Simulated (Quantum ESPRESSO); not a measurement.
Field gradients of RbBiF$_{6}$ from a PBE PAW density (pw.x of a modified build of Quantum ESPRESSO, JTH datasets) with the all-electron reconstruction of Petrilli and co-workers, 22.5 Ha, k-mesh 5×5×5 through Γ:

```
CELL_PARAMETERS angstrom
      3.84073     2.21744     2.58861
     -3.84073     2.21744     2.58861
      0.00000    -4.43489     2.58861
ATOMIC_POSITIONS crystal
  Rb 0.50000 0.50000 0.50000
  Bi 0.00000 0.00000 0.00000
  F  0.20823 0.92507 0.33685
  F  0.79177 0.07493 0.66315
  F  0.33685 0.20823 0.92507
  F  0.66315 0.79177 0.07493
  F  0.92507 0.33685 0.20823
  F  0.07493 0.66315 0.79177
```
The cell comes from the Materials Project (a computed structure). It is RbBiF6 in R-3; whether this form has been observed was not checked. Stability against distortions was not tested.

Vzz is the sum of three terms, each taken along its main axis: the smooth valence density, the ions (nucleus and frozen core) with the augmentation charges of all other spheres, and the all-electron minus smooth density in the atom's own sphere. The split hangs on the datasets.  Cores are frozen. Against all-electron runs on small test molecules, this scheme's |Vzz| missed by −6 to +4 % (−29 % in KF) on F. Rb, Bi had no test against all-electron runs. Spin–orbit coupling is left out, a limit on Bi.

```csv
site,smooth valence density,ions and other spheres,own sphere,Vzz (a.u.)
Rb (atom 1),0.001,0.010,?,?
Bi (atom 2),-0.056,0.053,?,?
"F (atoms 3, 4, 5, 6, 7, 8)",0.100,0.238,?,?
```

### Question
Fill in the missing entries.

### Answer

- Rb (atom 1), own sphere: 0.305
- Rb (atom 1), Vzz (a.u.): 0.315
- Bi (atom 2), own sphere: -0.653
- Bi (atom 2), Vzz (a.u.): -0.656
- F (atoms 3, 4, 5, 6, 7, 8), own sphere: 1.563
- F (atoms 3, 4, 5, 6, 7, 8), Vzz (a.u.): 1.901
